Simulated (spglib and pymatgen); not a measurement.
An unreduced description of a crystal follows.

```
Ba2NdMoO6
1.0
   -5.06783    -7.15908     0.09013
    0.26232     5.22851     3.20624
    0.12573    10.66314     0.35452
Ba Mo Nd O
2 1 1 6
Cartesian
  0.24230  14.25183   3.09652
 -2.29162  10.67229   3.14159
 -3.62144   3.55095   2.98686
 -1.08752   7.13049   2.94180
 -4.64940   4.25951   1.46734
 -2.43719   5.22389   2.96580
 -0.04880   6.36998   0.93883
  0.26214   9.03710   2.91779
 -2.38856   2.66250   1.73852
 -2.73006   8.27703   1.65466
```

Q: What is the symmetry of this crystal? Give space group, standard cell and sites.

A: Tetragonal, point group 4/m, Pearson symbol tI20; the primitive cell holds 10 atoms. Sites, in one of the equivalent choices of origin:

Space group I4/m (No. 87); a = 6.0746 Å, b = 6.0746 Å, c = 8.7717 Å, α = 90.00°, β = 90.00°, γ = 90.00°

| atom | site | symmetry | x | y | z |
|---|---|---|---|---|---|
| Ba | 4d | -4.. | 0.0000 | 0.5000 | 0.2500 |
| Nd | 2a | 4/m.. | 0.0000 | 0.0000 | 0.0000 |
| Mo | 2b | 4/m.. | 0.0000 | 0.0000 | 0.5000 |
| O | 4e | 4.. | 0.0000 | 0.0000 | 0.2663 |
| O | 8h | m.. | 0.3133 | 0.2355 | 0.0000 |

Structure: Materials Project mp-19389, relaxed with DFT. By spglib and pymatgen, symprec 0.01 Å.
